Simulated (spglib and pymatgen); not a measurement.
# CaNiBN in P4/nmm

Space group P4/nmm, origin choice 1 (No. 129); a = b = 3.5353 Å, c = 7.6242 Å, α = β = γ = 90.00°

```tsv
atom	site	symmetry	x	y	z
Ca	2c	4mm	0.0000	0.5000	0.3412
Ni	2a	-4m2	0.0000	0.0000	0.0000
B	2c	4mm	0.5000	0.0000	0.1540
N	2c	4mm	0.5000	0.0000	0.3366
```

Q: List all atoms of the conventional cell.

A: 8 atoms, in fractional coordinates:

| atom | x | y | z |
|---|---|---|---|
| Ca | 0.0000 | 0.5000 | 0.3412 |
| Ca | 0.5000 | 0.0000 | 0.6588 |
| Ni | 0.0000 | 0.0000 | 0.0000 |
| Ni | 0.5000 | 0.5000 | 0.0000 |
| B | 0.0000 | 0.5000 | 0.8460 |
| B | 0.5000 | 0.0000 | 0.1540 |
| N | 0.0000 | 0.5000 | 0.6634 |
| N | 0.5000 | 0.0000 | 0.3366 |

Coordinates from mp-1079500 of the Materials Project (computed, not measured). Worked out with spglib and pymatgen to 0.01 Å.
